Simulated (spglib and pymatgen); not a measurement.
Simulated powder pattern, Fe Kα, λ = 1.93735 Å (kinematic, ideal powder, no thermal factors, no anomalous dispersion; the 14 strongest lines at most, above 1 %, up to 2θ = 90°):

| 2θ (°) | I/Imax (%) |
|---|---|
| 23.43 | 9.0 |
| 24.84 | 23 |
| 34.41 | 25 |
| 40.37 | 22 |
| 41.58 | 30 |
| 46.47 | 7.7 |
| 47.98 | 100 |
| 49.05 | 19 |
| 50.95 | 27 |
| 54.71 | 9.2 |
| 66.93 | 10 |
| 67.80 | 14 |
| 80.48 | 23 |
| 87.27 | 11 |

Problem. Pick the candidate that matches the pattern.
(A) LaAl2Ag3, Cmmm (No. 65), a = 5.4576 Å, b = 9.8220 Å, c = 4.5039 Å, α = β = γ = 90.00°
(B) La3AlN, Pm-3m (No. 221), a = b = c = 5.0975 Å, α = β = γ = 90.00°
(C) LaAlH6, R-3m, hexagonal axes (No. 166), a = b = 6.5160 Å, c = 6.2914 Å, α = β = 90.00°, γ = 120.00°
(D) LaAl3Cu, I4mm (No. 107), a = b = 4.2798 Å, c = 10.6684 Å, α = β = γ = 90.00°

Solution. A, LaAl2Ag3, Cmmm (No. 65), a = 5.4576 Å, b = 9.8220 Å, c = 4.5039 Å, α = β = γ = 90.00°

Other candidates: LaAl3Cu, DFT-relaxed, Materials Project mp-1070573; La3AlN, DFT-relaxed, Materials Project mp-4505; LaAlH6, DFT-relaxed, Materials Project mp-1079283.

Structure: Materials Project mp-1223006, relaxed with DFT. (spglib and pymatgen; tolerance 0.01 Å.)
